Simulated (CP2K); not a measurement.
CP2K run on WSi₂ (P1, 3 atoms in the cell): self-consistent single point.

Method: PBE, GPW, DZVP-MOLOPT-SR-GTH basis, GTH-PBE potentials (GTH_POTENTIALS) in CP2K 2026.2.

The change in words: atoms moved at random. Reference geometry:
```yaml
crystal:
  lattice:
    - [4.52540, 0.00000, 0.00000]
    - [2.24846, 3.92730, 0.00000]
    - [-3.38693, -1.96365, 2.26981]
  atoms:
    - { symbol: Si, position: [0.66500, 0.66500, 0.00000] }
    - { symbol: Si, position: [0.33500, 0.33500, 0.00000] }
    - { symbol: W, position: [0.00000, 0.00000, 0.00000] }
```

Reference input (self-consistent single point, DFT PBE, GPW, DZVP-MOLOPT-SR-GTH basis, GTH-PBE potentials (GTH_POTENTIALS)): CUTOFF = 500 Ry; REL_CUTOFF = 60 Ry; SMEAR/METHOD = FERMI_DIRAC; ELECTRONIC_TEMPERATURE = 1160.45 K; KPOINTS/SCHEME = MONKHORST-PACK 10 10 10; GAMMA_CENTERED = T; XC_FUNCTIONAL = PBE; Si/BASIS_SET = DZVP-MOLOPT-SR-GTH; Si/POTENTIAL = GTH-PBE-q4; W/BASIS_SET = DZVP-MOLOPT-SR-GTH; W/POTENTIAL = GTH-PBE-q14; METHOD = GPW. This run's input differs from it in these lines:

```diff
@@ -71,5 +71,5 @@
       SCALED
-      Si       0.66500000     0.66500000     0.00000000
-      Si       0.33500000     0.33500000     0.00000000
-      W        0.00000000     0.00000000     0.00000000
+      Si       0.64734300     0.65888600    -0.02122600
+      Si       0.34407200     0.32836900    -0.00130000
+      W        0.00858500     0.01274400     0.02252500
     &END COORD
```

Output (repeated stretches shortened):

```
 SCF WAVEFUNCTION OPTIMIZATION

  Step     Update method      Time    Convergence         Total energy    Change
     1 NoMix/Diag. 0.30E+00      -     1.25802795       -77.0999885699 -7.71E+01
     2 Broy./Diag. 0.30E+00      -     0.01212732       -76.7868345142  3.13E-01
     3 Broy./Diag. 0.30E+00      -     0.05135070       -76.2497372272  5.37E-01
     4 Broy./Diag. 0.30E+00      -     0.00264377       -76.1538661932  9.59E-02
     5 Broy./Diag. 0.30E+00      -     0.00251995       -76.1531476260  7.19E-04
     6 Broy./Diag. 0.30E+00      -     0.00056827       -76.1565401994 -3.39E-03
     7 Broy./Diag. 0.30E+00      -     0.00014546       -76.1510400341  5.50E-03
     8 Broy./Diag. 0.30E+00      -     0.00012300       -76.1506980973  3.42E-04
     9 Broy./Diag. 0.30E+00      -     0.00000773       -76.1511936170 -4.96E-04
    10 Broy./Diag. 0.30E+00      -     0.00001828       -76.1512752217 -8.16E-05
    11 Broy./Diag. 0.30E+00      -     0.00000089       -76.1512562826  1.89E-05
  *** SCF run converged in    11 steps ***

  Overlap energy of the core charge distribution:               0.00000000024933
  Self energy of the core charge distribution:               -122.90594631494893
  Core Hamiltonian energy:                                     26.80153104642485
  Hartree energy:                                              30.28202317243101
  Exchange-correlation energy:                                -10.32844321832341
  Electronic entropic energy:                                  -0.00042097006058
  Fermi energy:                                                 0.49039069554690

  Total energy:                                               -76.15125628261491
  Total energy (extrapolated to T->0):                        -76.15104579758462

                     Mulliken Population Analysis

   [... lines left out ...]

 STRESS| Analytical stress tensor [bar]
 STRESS|                        x                   y                   z
 STRESS|      x        4.77318727671E+04  -1.18138547253E+03   2.97254456714E+03
 STRESS|      y       -1.18138547253E+03   3.77094015401E+04   1.83181392208E+03
 STRESS|      z        2.97254456714E+03   1.83181392208E+03   5.13454770751E+04
 STRESS| 1/3 Trace                                             4.55955837941E+04
```

The run converged in 11 iterations. Against the reference run the free energy rises by 18.9 meV/atom, the pressure goes from 3.58 to 4.56 GPa and the largest force goes from 0.110 to 0.873 eV/Å.

The starting cell has typed, rounded lattice constants, without a prior relaxation at this level. For this run, on top of that: atoms moved at random. Spin polarisation is off. Values carry the incompleteness of an atom-centred basis. With a pressure of about 5 GPa the cell is away from its equilibrium volume at this level.

Cost on one core of a shared machine: roughly 90 s.
